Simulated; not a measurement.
Input:
A basis named .json is the Basis Set Exchange file of that set.

Input for the program:
```yaml
crystal:
  periodic: [false, false, false]
  atoms:
    - {symbol: Na, position_ang: [-0.00000000, -0.00000000, -0.16939466]}
    - {symbol: H, position_ang: [0.00000000, 0.00000000, 1.86334128]}
basis:
  gaussian:
    orbitals: def2-TZVPPD.json
    fitting: {mean_field: def2-universal-jkfit, correlation: def2-TZVPPD-RIFIT.json}
total_charge: -1
magnetization: {spin_polarized: true, initial_magnetization: 1}
correlation: {method: mp2, electrons: outside_noble_gas}
```

Problem. Which total energy does the run end on?

Solution. -162.42255 Eh (RI-MP2/def2-TZVPPD). The basis has 52 functions.
